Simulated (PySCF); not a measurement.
C2H11FSi3, SMILES F[C@@H]([SiH3])[SiH2]C[SiH3]. Coordinates come from a PBE-D3(BJ)/def2-SVP optimisation. The structure was generated by enumeration; whether it is a known compound was not checked. The values are those of a single conformer.

Computed equilibrium geometry at PBE-D3(BJ)/def2-SVP (PySCF confirms it by a frequency run) as bond lengths and angles (one conformer of several):
Atoms: F1 C2 Si3 Si4 C5 Si6 H7 H8 H9 H10 H11 H12 H13 H14 H15 H16 H17. Bonded distances (Å): F1–C2 1.417, C2–Si3 1.912, C2–Si4 1.916, C2–H7 1.117, Si3–H8 1.502, Si3–H9 1.503, Si3–H10 1.507, Si4–C5 1.893, Si4–H11 1.505, Si4–H12 1.504, C5–Si6 1.896, C5–H13 1.112, C5–H14 1.112, Si6–H15 1.505, Si6–H16 1.505, Si6–H17 1.506. Angles (°): F1–C2–Si3 107.7, F1–C2–Si4 107.7, F1–C2–H7 108.4, Si3–C2–Si4 115.3, Si3–C2–H7 108.7, Si4–C2–H7 108.8, C2–Si3–H8 109.6, C2–Si3–H9 109.9, C2–Si3–H10 109.3, H8–Si3–H9 109.4, H8–Si3–H10 109.3, H9–Si3–H10 109.4, C2–Si4–C5 110.9, C2–Si4–H11 108.1, C2–Si4–H12 108.2, C5–Si4–H11 110.6, C5–Si4–H12 110.3, H11–Si4–H12 108.7, Si4–C5–Si6 114.6, Si4–C5–H13 109.1, Si4–C5–H14 109.1, Si6–C5–H13 108.4, Si6–C5–H14 108.4, H13–C5–H14 106.9, C5–Si6–H15 110.2, C5–Si6–H16 110.2, C5–Si6–H17 110.8, H15–Si6–H16 108.5, H15–Si6–H17 108.6, H16–Si6–H17 108.6.
Charge 0, spin multiplicity 1.
